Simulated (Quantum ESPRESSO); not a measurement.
```
CELL_PARAMETERS angstrom
      0.00000     5.67353     5.67353
      5.67353     0.00000     5.67353
      5.67353     5.67353     0.00000
ATOMIC_POSITIONS crystal
  K  0.75000 0.75000 0.75000
  K  0.25000 0.25000 0.25000
  Rb 0.50000 0.50000 0.50000
  Lu 0.00000 0.00000 0.00000
  Cl 0.77298 0.22702 0.22702
  Cl 0.22702 0.77298 0.77298
  Cl 0.22702 0.77298 0.22702
  Cl 0.77298 0.22702 0.77298
  Cl 0.22702 0.22702 0.77298
  Cl 0.77298 0.77298 0.22702
```
The geometry is a computed Materials Project entry, not a measured one. It is K2RbLuCl6 in Fm-3m; whether this form has been observed was not checked. Stability against distortions was not tested. Forces on the atoms reach 0.25 eV/Å at this level. The run has no spin polarisation.

A lattice sum over point charges, one formal value an element (K +1, Rb +1, Lu +3, Cl -1), with no Sternheimer factor, costs far less than a self-consistent run. Taken along the main axis of each site's self-consistent tensor, it gives:

| site | V along that axis, point charges (a.u.) |
|---|---|
| Cl (atoms 5, 6, 7, 8, 9, 10) | 0.044 |

**Question.** How do the values of PBE PAW (JTH datasets; density from pw.x of a modified build of Quantum ESPRESSO, gradients reconstructed from it by a script) compare?

**Answer.** 
```json
[
 {"site": "Cl", "Vzz, PAW (a.u.)": "0.335", "PAW over point charges": "7.5"}
]
```
  Cores are frozen. Against all-electron runs on small test molecules, this scheme's |Vzz| missed by −3 to −9 % on Cl.
